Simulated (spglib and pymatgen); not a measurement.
Film: Ti2Zn, I4/mmm (No. 139), a = b = 3.0210 Å, c = 10.5843 Å, α = β = γ = 90.00°.

Substrate: ZnO, P6₃mc (No. 186), a = b = 3.2373 Å, c = 5.2221 Å, α = β = 90.00°, γ = 120.00°; face (110).

How well do low-index faces of Ti2Zn match ZnO (110)? Give a small common cell within about 3 % in length and 1 % in angle.

This is not unique; one that fits is lattice matching after Zur and McGill, cells up to 250 Å², about 3 % in length and 1 % in angle, strain as put on the film; geometry alone, chemistry at the interface ignored.

| film face | film meshes | substrate meshes | area (Å²) | side 1 (Å) | side 2 (Å) | angle (°) | strain 1 (%) | strain 2 (%) |
|---|---|---|---|---|---|---|---|---|
| (001) | none | – | – | – | – | – | – | – |
| (100) | 7 | 8 | 234.3 | 11.21 | 21.63 | 75.0 | +1.9 | +3.0 |
| (110) | 8 | 6 | 175.7 | 10.44 | 16.82 | 90.0 | -1.3 | -1.6 |
| (101) | 7 | 4 | 117.1 | 5.61 | 20.89 | 90.0 | -1.7 | +2.4 |

ZnO: The structure is the DFT-relaxed one (GGA, GGA+U or r2SCAN) of Materials Project entry mp-2133.

Coordinates from mp-1014229 of the Materials Project (computed, not measured). (spglib and pymatgen; tolerance 0.01 Å.)
